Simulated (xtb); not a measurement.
C4H5ClSi, SMILES C=CC#C[SiH2]Cl. All values are semi-empirical tight-binding results from xtb (GFN2-xTB unless named), good for trends rather than for accurate numbers. Coordinates come from a GFN2-xTB optimisation. This is a generated structure with no PubChem entry under its InChIKey; it may be hypothetical.

The point group as xtb finds it is Cs, the orbital gap is 3.80 eV and the dipole moment comes out as 2.00 D. The zero-point energy is 42.9 kcal/mol and the G − E(el) at 298.15 K (modified RRHO) is 21.7 kcal/mol. The static polarisability (D4 model) is 85.3 bohr³, the solvation energy, GFN2-xTB/ALPB(water) is -1.3 kcal/mol and the solvation energy, GFN2-xTB/ALPB(thf) comes out as -6.5 kcal/mol.
